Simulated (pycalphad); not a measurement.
Computed with pycalphad from the COST 507 light-alloy database (1999), at 1 atm. The database dates from 1999; later assessments differ in places, in temperatures and in the compounds included. The system is extrapolated from its subsystems; higher-order compounds may be missing. Amounts are mole fractions of atoms. Kinetics are ignored, which matters at the lower temperatures.

**Question.** Give the equilibrium state of Al-0.3Cr-11.73Cu-11.68Mg (at.%) at 777 °C.

**Answer.** LIQUID, fraction 0.994, with 0.17 Cr, 11.8 Cu, 11.8 Mg at.%; AL4CR, fraction 0.006, with 20.0 Cr, no Cu, no Mg at.%.

**Question.** Give the equilibrium state of Al-0.3Cr-11.73Cu-11.68Mg (at.%) at 97 °C.

**Answer.** FCC_A1, fraction 0.509, with <0.01 Cr, <0.01 Cu, 0.03 Mg at.%; SPHASE, fraction 0.467, with no Cr, 25.0 Cu, 25.0 Mg at.%; AL13CR2, fraction 0.022, with 13.3 Cr, no Cu, no Mg at.%; ALCU_THETA, fraction 0.002, with no Cr, 33.3 Cu, no Mg at.%.

Database names, with the compositions (at.%) that they take in these runs: AL4CR: Al 80 Cr 20; AL13CR2: Al 87 Cr 13; SPHASE: Al 50 Cu 25 Mg 25; ALCU_THETA: Al 67 Cu 32. FCC_A1 is fcc. An entry "none" or "no" means that the model of the phase leaves that element out.
